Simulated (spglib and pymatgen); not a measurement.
Simulated powder pattern, Cu Kα, λ = 1.54184 Å (kinematic, ideal powder, no thermal factors, no anomalous dispersion; the 14 strongest lines at most, above 1 %, up to 2θ = 90°):

```tsv
2θ (°)	I/Imax (%)
18.26	19
25.87	33
34.73	30
37.01	100
38.06	12
39.51	19
41.06	14
45.71	75
51.66	37
62.01	12
66.70	24
75.34	19
77.44	16
84.61	12
```

Problem. Which structure gives this pattern?
A. In5B4Ir9, P-62m (No. 189), a = b = 5.6093 Å, c = 10.3329 Å, α = β = 90.00°, γ = 120.00°
B. Y4InIr, F-43m (No. 216), a = b = c = 13.6985 Å, α = β = γ = 90.00°
C. Er(BIr)4, P4₂/nmc, origin choice 1 (No. 137), a = b = 5.3757 Å, c = 7.4191 Å, α = β = γ = 90.00°
D. Gd4InIr, F-43m (No. 216), a = b = c = 13.8333 Å, α = β = γ = 90.00°

Solution. A, In5B4Ir9, P-62m (No. 189), a = b = 5.6093 Å, c = 10.3329 Å, α = β = 90.00°, γ = 120.00°

Other candidates: Y4InIr, DFT-relaxed, Materials Project mp-672679; Gd4InIr, DFT-relaxed, Materials Project mp-1192794; Er(BIr)4, DFT-relaxed, Materials Project mp-1189046.

Structure: Materials Project mp-570692, relaxed with DFT. By spglib and pymatgen, symprec 0.01 Å.
